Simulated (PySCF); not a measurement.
BrGeH3Zn. Atoms are numbered in the order given.

```xyz
6

Zn     0.0000     0.0000    -0.0590
Br     0.0000     0.0000    -2.3061
Ge     0.0000     0.0000     2.3087
H      1.2413     0.7167     2.8682
H     -1.2413     0.7167     2.8682
H      0.0000    -1.4333     2.8682
```

Coordinates come from a ωB97X-D3(BJ)/def2-SVP optimisation. The structure was generated by enumeration; whether it is a known compound was not checked.

Calculation: PySCF with HF/pcSseg-1.

GIAO shieldings, no solvent; atoms alike by connectivity are averaged. δ = σ(ref) − σ: ⁷³Ge against GeH4 (σ = 1776.1 ppm); ¹H against TMS (σ = 31.99 ppm), references at their B3LYP-D3(BJ)/def2-TZVP geometries, non-relativistic (without spin–orbit terms, shifts of atoms bonded to Cl or Br come out too high).

Task: Estimate the chemical shifts. (Estimate from the structure and the level; the computed values follow.)

Result: 
| nucleus | atoms | count | δ (ppm) |
|---|---|---|---|
| ⁷³Ge | Ge3 | 1 | -95.0 |
| ¹H | H4, H5, H6 | 3 | 3.28 |
